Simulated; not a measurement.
# Deformation potentials of BaNaCeSbO6 (F-43m) by GW

Wanted: gap changes of BaNaCeSbO6 (F-43m) under several strains (per length; ions relaxed at each).

Main program and level: unnamed code; a semilocal functional, HSE06 and G0W0, plane waves, PAW.

In doubt: one-shot GW on d or f shells is unsure (step 4), so the values of those runs are not to be relied on.

### 1. The starting structure

The structure is cubic, space group F-43m (No. 216). The conventional cell has a = 8.487 Å, b = 8.487 Å, c = 8.487 Å, α = 90.00°, β = 90.00°, γ = 90.00°. Nearest to Na lie 12 O at 3.00 Å. Ba has 12 O at 3.00 Å nearest. Ce has 6 O at 2.23 Å nearest. Nearest to Sb lie 6 O at 2.01 Å. Nearest to O lie 1 Sb at 2.01 Å and 1 Ce at 2.23 Å and 2 Na at 3.00 Å and 2 Ba at 3.00 Å. Farther neighbours and most contacts between anions are not listed.

Structure file:

```cif
data_structure
_symmetry_space_group_name_H-M 'P 1'
_symmetry_Int_Tables_number 1
_cell_length_a 6.0009
_cell_length_b 6.0009
_cell_length_c 6.0009
_cell_angle_alpha 60.000
_cell_angle_beta 60.000
_cell_angle_gamma 60.000
_cell_volume 152.81
loop_
_atom_site_label
_atom_site_type_symbol
_atom_site_fract_x
_atom_site_fract_y
_atom_site_fract_z
_atom_site_occupancy
Na1 Na 0.75000 0.75000 0.75000 1
Ba2 Ba 0.25000 0.25000 0.25000 1
Ce3 Ce 0.00000 0.00000 0.00000 1
Sb4 Sb 0.50000 0.50000 0.50000 1
O5 O 0.73731 0.26269 0.26269 1
O6 O 0.26269 0.73731 0.73731 1
O7 O 0.73731 0.73731 0.26269 1
O8 O 0.26269 0.26269 0.73731 1
O9 O 0.26269 0.73731 0.26269 1
O10 O 0.73731 0.26269 0.73731 1
```

The start is the Materials Project's (PBE, PBE+U or r2SCAN) relaxed structure. Spin-orbit coupling is left out unless a step names it.

### 2. Unstrained: relaxing the ions

Gaps follow bond lengths, so the structure is brought to rest first.

This step: DFT, PBE, plane waves, PAW; PAW set soft_1.

input.yaml reads:

```yaml
crystal:
  lattice:
    - [0.0, 4.24331034, 4.24331034]
    - [4.24331034, 0.0, 4.24331034]
    - [4.24331034, 4.24331034, 0.0]
  atoms:
    - { symbol: Na, position: [0.75, 0.75, 0.75] }
    - { symbol: Ba, position: [0.25, 0.25, 0.25] }
    - { symbol: Ce, position: [0.0, 0.0, 0.0] }
    - { symbol: Sb, position: [0.5, 0.5, 0.5] }
    - { symbol: O, position: [0.73730736, 0.26269264, 0.26269264] }
    - { symbol: O, position: [0.26269264, 0.73730736, 0.73730736] }
    - { symbol: O, position: [0.73730736, 0.73730736, 0.26269264] }
    - { symbol: O, position: [0.26269264, 0.26269264, 0.73730736] }
    - { symbol: O, position: [0.26269264, 0.73730736, 0.26269264] }
    - { symbol: O, position: [0.73730736, 0.26269264, 0.73730736] }
kpoints:
  mp_grid: { grid: [4, 4, 4] }
hamiltonian:
  xc: pbe
  pseudopotentials: { kind: paw, paw: { folder: soft_1 } }
scf:
  occupations: { method: fermi_dirac, width: 0.02 }
relax:
  f_tol: 0.01
```

Started as:

```sh
$ dft run input.yaml --threads 2 --pin off --max-ram 92160MiB --backend cuda --events-out ev --progress --plain --runs-dir out --devices 1 --max-vram 13GiB
```

Numbers of over 12 decimals in the logs are rounded to 6 here.

The log of the run:

```text
GPUs: using 1 of 1 available (devices: 1).
Engine: dft, x86_64-unknown-linux-gnu
Pseudopotentials: kind: paw
Pseudopotential: Na, paw, valence charge 9, recommended cutoff 420 eV (normal), soft_1/Na.paw
Pseudopotential: Ba, paw, valence charge 10, recommended cutoff 420 eV (normal), soft_1/Ba.paw
Pseudopotential: Ce, paw, valence charge 12, recommended cutoff 420 eV (normal), soft_1/Ce.paw
Pseudopotential: Sb, paw, valence charge 15, recommended cutoff 420 eV (normal), soft_1/Sb.paw
Pseudopotential: O, paw, valence charge 6, recommended cutoff 420 eV (normal), soft_1/O.paw
Functional definition: PBE
  parameter kappa = 0.804
  parameter beta = 0.066725
  exchange = pbe_x(kappa = kappa, mu = beta*pi^2/3)
  correlation = pbe_c(beta = beta)
device memory: the entry about to start is reckoned to put 2.6 GiB on a device that reports 44.4 GiB free (of which the cap on the GPU budget leaves the run 13.0 GiB)
GPU FFT provider: cuFFT
GPU libraries: cuBLAS 13.8.2, cuFFT 12.4.0, cuSOLVER 12.3.4
Crystal: 10 atoms, lattice volume = 152.807 Å³
Basis set: ecut = 420 eV, 2975 PW (Γ), exchange–correlation on 90×90×90 points (8 copies of the dense FFT grid, shifted against one another)
Bands: 51, of which v1, the nominal top of the filled ones, is band 41 counted from 1 (40 counted from 0)
Symmetry: 24 space group operations
Space group: F-43m (ITA 216), of the structure as read, at distance tolerance 5.3e-5 Å
k-points: 8 of 64 (time reversal used)
Non-local potential: Na, projectors of the file, l = 0: 3, l = 1: 2, l = 2: 1
Non-local potential: Ba, projectors of the file, l = 0: 3, l = 1: 2, l = 2: 2, l = 3: 2
Non-local potential: Ce, projectors of the file, l = 0: 3, l = 1: 2, l = 2: 2, l = 3: 3
Non-local potential: Sb, projectors of the file, l = 0: 2, l = 1: 2, l = 2: 2, l = 3: 1
Non-local potential: O, projectors of the file, l = 0: 2, l = 1: 2, l = 2: 1
PAW form: soft (Blöchl's): semilocal exchange-correlation on the pseudo side does not see the compensation charge
PAW one-centre angular grid: Na, 110 points (default); XC on 64 Gauss nodes
PAW one-centre angular grid: Ba, 194 points (default); XC on 64 Gauss nodes
PAW one-centre angular grid: Ce, 590 points (default); XC on 64 Gauss nodes
PAW one-centre angular grid: Sb, 590 points (default); XC on 64 Gauss nodes
PAW one-centre angular grid: O, 110 points (default); XC on 64 Gauss nodes
Initial density: superposition of atomic densities (chi_scale 0.1, normalization cell, long waves kept (reshape's long-wave potential 0.01 eV rms))
Initial wavefunctions: pseudopotential atomic-orbital guess
GPU buffer pool allocated for 91125 grid points (all kernels)
GPU transforms: local potential and band sums: pruned to the plane-wave sphere, on 45×45×45
[...]
SCF 1 converged in 11 iterations: F = -23910.035106 eV  dr2 = 8.02e-7
[...]
relax step   1: F+E_penalty+E_count = -23910.03510633 eV  Δ(F+E_penalty+E_count) = +0.000e0 eV  max|allowed force component| = 2.298e-2 eV/Å  Δτ_max = 0.0000 Å  (11 SCF iters, dr2 threshold 2.50e-6 eV, accepted)
device memory: the entry about to start is reckoned to put 2.5 GiB on a device that reports 44.2 GiB free (of which the cap on the GPU budget leaves the run 13.0 GiB)
GPU FFT provider: cuFFT
GPU libraries: cuBLAS 13.8.2, cuFFT 12.4.0, cuSOLVER 12.3.4
[...]
GPU buffer pool allocated for 91125 grid points (all kernels)
GPU transforms: local potential and band sums: pruned to the plane-wave sphere, on 45×45×45
[...]
SCF 2 converged in 5 iterations: F = -23910.035157 eV  dr2 = 1.15e-8
relax step   2: F+E_penalty+E_count = -23910.03515663 eV  Δ(F+E_penalty+E_count) = -5.030e-5 eV  max|allowed force component| = 2.801e-3 eV/Å  Δτ_max = 0.0008 Å  (5 SCF iters, accepted)
SCF converged after 5 iterations
Free energy (F): -23910.035157 eV
Harris-Foulkes:  -23910.035157 eV  (|F-HF|=4.44e-9)
Internal energy: -23910.035157 eV  (E = F + TS)
E sigma→0 (E₀):  -23910.035157 eV
Fermi energy:    8.619208 eV
--- Per-component energies (eV) ---
  E_band       = -426.335790
  E_kinetic    = 1689.174758
  E_local      = -5934.695071  (includes V_loc(G=0)·N_el)
  E_nonlocal   = 1176.983830
  E_hartree    = 2239.488263
  E_xc         = -913.258723
  E_vxc        = -990.999890  (∫ρ·V_xc dr)
  E_paw        = -16586.771920  (= ΣΔE_a)
  E_vpaw       = -845.778422  (= ΣTr[D̂ρ^β])
  E_aug_tail   = 0.004708  (compensation charges beyond the density's cutoff)
  E_ewald      = -5580.961002
  E_smearing   = -0.000000  (= −TS)
  E_closure    = -0.000000  (closes the sum)
  Σ components = -23910.035157   (vs F -23910.035157, Δ=0.00e0)
--- Forces (eV/Å), atoms counted from 1 ---
  atom   1  Na    -0.00000000     0.00000000    -0.00000000
  atom   2  Ba     0.00000000    -0.00000000    -0.00000000
  atom   3  Ce    -0.00000000     0.00000000     0.00000000
  atom   4  Sb     0.00000000    -0.00000000    -0.00000000
  atom   5  O      0.00280108     0.00000000     0.00000000
  atom   6  O     -0.00280108    -0.00000000     0.00000000
  atom   7  O     -0.00000000     0.00000000    -0.00280108
  atom   8  O      0.00000000    -0.00000000     0.00280108
  atom   9  O      0.00000000     0.00280108    -0.00000000
  atom  10  O     -0.00000000    -0.00280108     0.00000000
  max |Σ_I F_I| component: 1.13e-17 eV/Å
--- Relaxed structure (2 steps of the walk, 2 accepted, 0 SCFs on fresh bases) ---
  F+E_penalty+E_count = -23910.03515663 eV   max|allowed force component| = 2.801e-3 eV/Å
  atoms:
    - { symbol: Na, position: [0.75, 0.75, 0.75] }
    - { symbol: Ba, position: [0.25, 0.25, 0.25] }
    - { symbol: Ce, position: [0, 0, 0] }
    - { symbol: Sb, position: [0.5, 0.5, 0.5] }
    - { symbol: O, position: [0.737405, 0.262595, 0.262595] }
    - { symbol: O, position: [0.262595, 0.737405, 0.737405] }
    - { symbol: O, position: [0.737405, 0.737405, 0.262595] }
    - { symbol: O, position: [0.262595, 0.262595, 0.737405] }
    - { symbol: O, position: [0.262595, 0.737405, 0.262595] }
    - { symbol: O, position: [0.737405, 0.262595, 0.737405] }
```

The job ended after 11 s (1 × NVIDIA H100 80GB HBM3 (shared by 6 runs) with 2 threads of AMD EPYC 7R13 (Zen 3), shared host; peak memory 0.99 GiB; 8 s of CPU time).

Hardly anything moved in the relaxation; the energy changed by under 0.2 meV an atom.

### 3. Unstrained: PBE

input.yaml reads:

```yaml
crystal:
  lattice:
    - [0.0, 4.24331034, 4.24331034]
    - [4.24331034, 0.0, 4.24331034]
    - [4.24331034, 4.24331034, 0.0]
  atoms:
    - { symbol: Na, position: [0.75, 0.75, 0.75] }
    - { symbol: Ba, position: [0.25, 0.25, 0.25] }
    - { symbol: Ce, position: [0.0, 0.0, 0.0] }
    - { symbol: Sb, position: [0.5, 0.5, 0.5] }
    - { symbol: O, position: [0.7374050222, 0.2625949778, 0.2625949778] }
    - { symbol: O, position: [0.2625949778, 0.7374050222, 0.7374050222] }
    - { symbol: O, position: [0.7374050222, 0.7374050222, 0.2625949778] }
    - { symbol: O, position: [0.2625949778, 0.2625949778, 0.7374050222] }
    - { symbol: O, position: [0.2625949778, 0.7374050222, 0.2625949778] }
    - { symbol: O, position: [0.7374050222, 0.2625949778, 0.7374050222] }
kpoints:
  mp_grid: { grid: [6, 6, 6] }
  band_path:
    path:
      - [0.0, 0.0, 0.0]
      - [-0.5, -0.5, 0.0]
      - [-0.375, -0.375, 0.25]
      - [-0.375, 0.0, 0.375]
      - [0.0, 0.0, 0.5]
      - [-0.5, -0.25, 0.25]
    npoints: 1
hamiltonian:
  xc: pbe
  pseudopotentials: { kind: paw, paw: { folder: soft_1 } }
scf:
  occupations: { method: fermi_dirac, width: 0.02 }
  n_extra_bands: 7
output:
  eigenvalues: true
  forces: true
  stress: true
```

The log of the run:

```text
[...]
GPUs: using 1 of 1 available (devices: 1).
[...]
GPU FFT provider: cuFFT
GPU libraries: cuBLAS 13.8.2, cuFFT 12.4.0, cuSOLVER 12.3.4
Crystal: 10 atoms, lattice volume = 152.807 Å³
Basis set: ecut = 420 eV, 2975 PW (Γ), exchange–correlation on 90×90×90 points (8 copies of the dense FFT grid, shifted against one another)
Bands: 48, of which v1, the nominal top of the filled ones, is band 41 counted from 1 (40 counted from 0)
Symmetry: 24 space group operations
[...]
k-points: 16 of 216 (time reversal used)
[...]
GPU buffer pool allocated for 91125 grid points (all kernels)
[...]
SCF iter   1: F=—  HF=-23916.155269 eV  |F-HF|=—  |Δ(HF+E_count)|=         —  Δρ=2.19e-1  dr2=1.38e2  ethr=3.10e-3  ⟨swp⟩=7.1  Hψ=3005  notcnv=0
[...]
SCF iter  13: F=-23910.035489 eV  HF=-23910.035489 eV  |F-HF|=7.30e-8  |Δ(HF+E_count)|=   4.70e-8  Δρ=6.07e-6  dr2=7.41e-8  ethr=1.22e-10  ⟨swp⟩=9.4  Hψ=4124  notcnv=0
SCF 1 converged in 13 iterations: F = -23910.035489 eV  dr2 = 7.41e-8
[...]
NSCF: frozen V_eff on 6 k-points
SCF converged after 13 iterations
Free energy (F): -23910.035489 eV
[...]
Internal energy: -23910.035489 eV  (E = F + TS)
E sigma→0 (E₀):  -23910.035489 eV
Fermi energy:    8.611665 eV
[...]
--- Forces (eV/Å), atoms counted from 1 ---
  atom   1  Na    -0.00000000     0.00000000    -0.00000000
  atom   2  Ba     0.00000000    -0.00000000     0.00000000
  atom   3  Ce    -0.00000000     0.00000000     0.00000000
  atom   4  Sb     0.00000000    -0.00000000     0.00000000
  atom   5  O      0.00261858    -0.00000000     0.00000000
  atom   6  O     -0.00261858     0.00000000     0.00000000
  atom   7  O      0.00000000     0.00000000    -0.00261858
  atom   8  O      0.00000000    -0.00000000     0.00261858
  atom   9  O     -0.00000000     0.00261858    -0.00000000
  atom  10  O     -0.00000000    -0.00261858     0.00000000
  max |Σ_I F_I| component: 9.83e-18 eV/Å
--- Stress (GPa, compression-positive) ---
       -0.240428       0.000000      -0.000000
       -0.000000      -0.240428       0.000000
       -0.000000       0.000000      -0.240428
  P = ⅓ Tr σ = -0.2404 GPa (-2.404 kbar)
--- Band table (eV; the first three rows and the last of 16) ---
  k-point 0: bands = [... 37 lower, 6.6584, 7.6898, 7.6898, 7.6898, 9.5810, 9.8722, 9.8722, 9.8722, ... 3 higher]
  k-point 1: bands = [... 37 lower, 6.6642, 7.5962, 7.5962, 7.6075, 9.5840, 9.8590, 9.8590, 9.8897, ... 3 higher]
  k-point 2: bands = [... 37 lower, 6.8013, 7.4001, 7.4001, 7.4050, 9.5890, 9.8371, 9.8371, 9.8384, ... 3 higher]
  k-point 15: bands = [... 37 lower, 6.6841, 6.7181, 7.0517, 7.5304, 9.5948, 9.8175, 9.8333, 9.8661, ... 3 higher]
```

Elapsed: 7.7 s, on 1 × NVIDIA H100 80GB HBM3 (shared by 6 runs) with 2 threads; peak memory 0.98 GiB; 7.6 s of CPU time.

In the SCF lines HF is the Harris–Foulkes energy and dr2 the Hartree energy of the density residual, in eV; the loop may stop once dr2 is under the threshold and the program's other checks hold. Hψ counts applications of the Hamiltonian.

Numbers from this step:

| Quantity | Value |
| --- | --- |
| pressure | -0.2404 GPa |
| gap | 1.891 eV |
| valence top at | Γ |
| conduction bottom at | Γ |
| least direct gap | 1.891 eV |

The gap is direct, at Γ.

### 4. Unstrained: G0W0

Now the one-shot GW correction: screening in the RPA, then the self-energy of the levels asked for. This step takes PAW set soft_1 files.

This step: G0W0 on PBE, plane waves, PAW; PAW set soft_1.

input.yaml, the sections that differ from step 3:

```yaml
kpoints:
  mp_grid: { grid: [4, 4, 4] }
scf:
  occupations: { method: fixed }
gw:
  n_empty_bands: 574
  ecut_chi: 140
  qp_bands: [v3, c3]
  qp_kpoints: band_edges
  screening: { model: contour_deformation }
# crystal, hamiltonian: as in step 3
# output: removed
```

The log of the run:

```text
GPUs: using 1 of 1 available (devices: 1).
[...]
GPU FFT provider: cuFFT
GPU libraries: cuBLAS 13.8.2, cuFFT 12.4.0, cuSOLVER 12.3.4
Crystal: 10 atoms, lattice volume = 152.807 Å³
Basis set: ecut = 420 eV, 2975 PW (Γ)
Bands: 51, of which v1, the nominal top of the filled ones, is band 41 counted from 1 (40 counted from 0)
Symmetry: 24 space group operations
[...]
k-points: 8 of 64 (time reversal used)
[...]
GPU buffer pool allocated for 91125 grid points (all kernels)
[...]
SCF iter   1: F=—  HF=-23916.119298 eV  |F-HF|=—  |Δ(HF+E_count)|=         —  Δρ=1.92e-1  dr2=1.10e2  ethr=3.10e-3  ⟨swp⟩=4.0  Hψ=1410  notcnv=0  defer=38
[...]
SCF iter  15: F=-23910.035185 eV  HF=-23910.035185 eV  |F-HF|=1.32e-8  |Δ(HF+E_count)|=   2.44e-8  Δρ=2.42e-6  dr2=1.27e-8  ethr=1.22e-10  ⟨swp⟩=12.8  Hψ=1599  notcnv=0
SCF 1 converged in 15 iterations: F = -23910.035185 eV  dr2 = 1.27e-8
[...]
G₀W₀ screening: q 1/8
[... further progress lines ...]
[...]
SCF converged after 15 iterations
Free energy (F): -23910.035185 eV
[...]
Internal energy: -23910.035185 eV  (E = F + TS)
E sigma→0 (E₀):  -23910.035185 eV
Fermi energy:    7.689804 eV
[...]
--- Band table (eV; the first three rows and the last of 8) ---
  k-point 0: bands = [... 37 lower, 6.6584, 7.6898, 7.6898, 7.6898, 9.5812, 9.8724, 9.8724, 9.8724, ... 6 higher]
  k-point 1: bands = [... 37 lower, 6.7151, 7.5008, 7.5008, 7.5153, 9.5868, 9.8476, 9.8476, 9.9067, ... 6 higher]
  k-point 2: bands = [... 37 lower, 6.9386, 7.2443, 7.2874, 7.2874, 9.5913, 9.7611, 9.8281, 9.8281, ... 6 higher]
  k-point 7: bands = [... 37 lower, 6.6510, 6.7013, 7.2211, 7.4245, 9.5958, 9.8212, 9.8502, 9.8547, ... 6 higher]
--- G₀W₀: contour deformation, 7 samples at zero and on the imaginary axis and 1 off it, 64 q-points, 574 empty bands' worth ---
  eigenvalues of the whole cell's RPA ε∞ on this k-mesh (on a slab, of 1 + 4πα/V) = 4.6221, 4.6221, 4.6221; static W/v taken at q = 0 is 0.216353
  bands read: the sum over 615 bands ends inside a degenerate multiplet in 1 slot, whose members it reads at an even weight; the widest, k=0: bands 615 to 616 (counted from 1) at 1/2 each
  gw.qp_kpoints: band_edges: 8 of 8 stored k-points solved, in 1 pass; an edge of the gap read off the rows below is read off those points alone
  `?` marks the rows in doubt; gw_qp.tsv's column doubts and the gw_qp event give each row's grounds
    ik  band        ε_KS         Σx   Σc(E_QP)       V_xc       Z   E_QP_lin       E_QP  E_QP is
     0    39      7.6898   -25.9115     4.7782   -20.6061  0.7105     7.1554     7.1627  root
     0    40      7.6898   -25.9115     4.7782   -20.6061  0.7105     7.1554     7.1627  root
     0    41      7.6898   -25.9115     4.7782   -20.6061  0.7105     7.1554     7.1627  root
     0    42      9.5812   -22.5249   -12.9244   -37.4550  0.5659    11.9032    11.5870  root ?
     0    43      9.8724   -23.7037   -12.0036   -37.6568  0.5679    12.1277    11.8219  root ?
     0    44      9.8724   -23.7037   -12.0036   -37.6568  0.5679    12.1277    11.8219  root ?
     1    39      7.5008   -25.6244     4.6894   -20.3999  0.7095     6.9578     6.9657  root
     1    40      7.5008   -25.6244     4.6894   -20.3999  0.7095     6.9578     6.9657  root
     1    41      7.5153   -25.7764     4.6535   -20.6210  0.7065     7.0066     7.0134  root
     1    42      9.5868   -22.5809   -12.9497   -37.5375  0.5652    11.9101    11.5937  root ?
     1    43      9.8476   -23.6587   -12.0798   -37.6883  0.5686    12.1185    11.7975  root ?
     1    44      9.8476   -23.6587   -12.0798   -37.6883  0.5686    12.1185    11.7975  root ?
     2    39      7.2443   -25.6233     4.5371   -20.6148  0.6982     6.7662     6.7729  root
     2    40      7.2874   -25.5540     4.4596   -20.5686  0.7129     6.7540     6.7617  root
[...]
2    42      9.5913   -22.6212   -12.9717   -37.6005  0.5647    11.9157    11.5989  root ?
     2    43      9.7611   -23.9901   -10.8461   -36.8552  0.5968    12.0762    11.7801  root ?
[...]
6    41      7.6676   -25.8520     4.7798   -20.5387  0.7103     7.1266     7.1341  root
[...]
6    44      9.8103   -23.6581   -12.0979   -37.6918  0.5712    12.1033    11.7462  root ?
     7    39      6.7013   -24.8154     4.4465   -19.8285  0.7028     6.1506     6.1609  root
     7    40      7.2211   -25.1980     4.6526   -19.9839  0.7090     6.6504     6.6597  root
     7    41      7.4245   -25.5718     4.6554   -20.3832  0.7083     6.8833     6.8913  root
     7    42      9.5958   -22.6609   -12.9864   -37.6547  0.5642    11.9207    11.6032  root ?
     7    43      9.8212   -23.5968   -12.1181   -37.6416  0.5700    12.1026    11.7478  root ?
     7    44      9.8502   -23.7204   -12.0869   -37.7743  0.5686    12.1280    11.8172  root ?
```

Run time: 45 s. Hardware: 1 × NVIDIA H100 80GB HBM3 (shared by 6 runs) with 2 threads; peak memory 2 GiB; 66 s of CPU time.

This step gave:

```yaml
bands_summed: 615
rpa_eps_infinity_on_this_mesh_eigenvalues: 4.622, 4.622, 4.622
plane_waves_in_the_screening_matrix: 561
q_points_in_the_mesh: 64
g0w0_gap_on_the_mesh: 4.424 eV
k_of_the_valence_top: 0, 0, 0
k_of_the_conduction_bottom: 0, 0, 0
starting_gap_on_the_mesh: 1.891 eV
z_at_the_valence_top: 0.7105
z_at_the_conduction_bottom: 0.5659
least_direct_g0w0_gap_on_the_computed_points: 4.424 eV
```

The gap on the mesh goes from 1.89 eV to 4.42 eV, a correction of +2.53 eV. The program marks an edge row as in doubt. Between the two edge states, bare exchange in place of the xc potential would open the gap by 20.24 eV, and correlation takes back 17.70 eV.

[end of part 1 of 4]

[Paths, hosts, dates, memory and timing lines, banners, echoed tables and standing remarks are left out of the program output.]

[Logs are printed without paths, hosts, clocks, repeated set-up lines and the standing remarks that a program may print on its own settings, such as how far it seeks lower states.]

[Runs of the session that timed out or met a known fault of the program may be left out.]

[Cells called generated may have been cut or substituted from an entry of the Crystallography Open Database or the Materials Project.]

[Hosts, paths, dates, database ids (printed as entryN), source tags and the programs' standing remarks are cut or masked in the printed files.]
